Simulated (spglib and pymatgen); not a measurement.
**Ba3WCl2O5: one structure**

This cell was written in a non-standard basis with a shifted origin.

```xyz
22
Lattice="-2.9592 -7.0148 0.0000 0.0000 -14.0296 0.0000 0.0000 0.0000 11.7143" Properties=species:S:1:pos:R:3 pbc="T T T"
Ba    -0.6284   -14.2586    11.1794
Ba    -0.6284    -6.3661     7.7310
Ba    -0.6284   -14.2586     4.2825
Ba    -0.6284    -9.9403    10.1397
Ba    -0.6284    -3.8031     1.8738
Ba    -0.6284    -9.9403     5.3223
Cl    -0.6284   -12.0374     1.8738
Cl    -0.6284   -12.1614     7.7310
Cl    -0.6284    -5.0846     4.8024
Cl    -0.6284    -5.0846    10.6595
O     -2.2619   -16.0361     3.2050
O     -0.6284    -6.7544     1.8738
O     -2.2619    -8.1627     9.0622
O     -0.6284    -3.4148     7.7310
O     -1.9539    -9.0213     3.2050
O     -1.9539   -15.1775     6.3998
O     -1.9539   -15.1775     9.0622
O     -2.2619    -8.1627     6.3998
O     -1.9539    -9.0213     0.5426
O     -2.2619   -16.0361     0.5426
W     -0.6284    -1.6302     7.7310
W     -0.6284    -8.5390     1.8738
```

Task: What is the symmetry of this crystal? Give space group, standard cell and sites.

Result: Orthorhombic, point group mmm, Pearson symbol oS44; the primitive cell holds 22 atoms. Sites, in one of the equivalent choices of origin:

Space group Cmcm (No. 63); a = 5.9184 Å, b = 14.0296 Å, c = 11.7143 Å, α = 90.00°, β = 90.00°, γ = 90.00°

| atom | site | symmetry | x | y | z |
|---|---|---|---|---|---|
| Ba | 8f | m.. | 0.0000 | 0.6539 | 0.0444 |
| Ba | 4c | m2m | 0.0000 | 0.0913 | 0.7500 |
| W | 4c | m2m | 0.0000 | 0.2462 | 0.2500 |
| Cl | 4c | m2m | 0.0000 | 0.4956 | 0.2500 |
| Cl | 4a | 2/m.. | 0.0000 | 0.0000 | 0.0000 |
| O | 16h | 1 | 0.2240 | 0.2806 | 0.1364 |
| O | 4c | m2m | 0.0000 | 0.1190 | 0.2500 |

Coordinates from mp-553883 of the Materials Project (computed, not measured). (spglib and pymatgen; tolerance 0.01 Å.)
